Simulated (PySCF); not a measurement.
Gas-phase reaction: 2 BaCl2 + Br2 ⇌ 2 BaBr + 4 Cl

Energies from PySCF, thermal terms from the rigid-rotor harmonic-oscillator model, ideal gas at 1 bar. Table values come from the NASA 1993 polynomials. S°(298 K) at PBE0/def2-TZVP differs from the NASA 1993 table for BaCl2 (-5 J/mol/K); whether the harmonic model or the table's entry is off was not settled. † marks an energy on the PBE0/def2-TZVP geometry and frequencies. MP2 and CCSD(T) freeze the core. Open shells (unrestricted): BaBr (multiplicity 2), Cl (multiplicity 2, electronic degeneracy 6); the rest are closed-shell singlets. Spin-orbit splitting is ignored; it lowers the true energy and changes the entropy of Cl. Ba: scalar-relativistic def2 core potential, no spin-orbit coupling. Br: all electrons, no relativistic terms. MP2 isn't extrapolated to the basis-set limit; its ΔH°(298 K) is 1103.1 kJ in def2-SVP and 1243.7 kJ in def2-TZVPP. CCSD(T) isn't extrapolated to the basis-set limit; its ΔH°(298 K) is 1069.6 kJ in def2-SVP and 1187.7 kJ in def2-TZVPP. The harmonic model lacks anharmonicity and excited electronic states, which grow with temperature; levels with a mode under 35 cm⁻¹ are left out. Soft modes under 120 cm⁻¹ make the harmonic entropy rough for BaCl2. The table's entry may be an old estimate for BaCl2, BaBr (not checked at source).

log10 K (1 bar standard state):

```csv
T (K),table,BLYP/def2-TZVP†,CCSD(T)/def2-SVP†,MP2/def2-TZVPP†,PBE0/def2-SVP†
500,-112.6,-108.7,-94.6,-112.8,-112.9
600,-91.1,-87.7,-75.9,-91.1,-91.2
800,-64.2,-61.4,-52.6,-63.9,-64.1
1600,-23.7,-21.9,-17.5,-23.2,-23.3
1800,-19.2,-17.5,-13.6,-18.7,-18.7
```
Ten kJ in ΔG° is worth 1.04 decades in K at 500 K and 0.29 at 1800 K.
